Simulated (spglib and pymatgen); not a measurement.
# Cs2TlSiH6: a form to analyse

Given:

```xyz
10
Lattice="0.0000 4.4894 4.4894 4.4894 0.0000 4.4894 4.4894 4.4894 0.0000" Properties=species:S:1:pos:R:3 pbc="T T T"
Cs     2.2447     2.2447     2.2447
Cs     6.7341     6.7341     6.7341
Tl     0.0000     0.0000     0.0000
Si     4.4894     4.4894     4.4894
H      6.1488     4.4894     4.4894
H      2.8300     4.4894     4.4894
H      4.4894     6.1488     4.4894
H      4.4894     2.8300     4.4894
H      4.4894     4.4894     6.1488
H      4.4894     4.4894     2.8300
```

Q: What is the symmetry of this crystal? Give space group, standard cell and sites.

A: Cubic, point group m-3m, Pearson symbol cF40; the primitive cell holds 10 atoms. Sites, in one of the equivalent choices of origin:

Space group Fm-3m (No. 225); a = b = c = 8.9788 Å, α = β = γ = 90.00°

```tsv
atom	site	symmetry	x	y	z
Cs	8c	-43m	0.2500	0.2500	0.2500
Tl	4a	m-3m	0.0000	0.0000	0.0000
Si	4b	m-3m	0.5000	0.5000	0.5000
H	24e	4m.m	0.0000	0.0000	0.3152
```

Coordinates from mp-989560 of the Materials Project (computed, not measured). (spglib and pymatgen; tolerance 0.01 Å.)
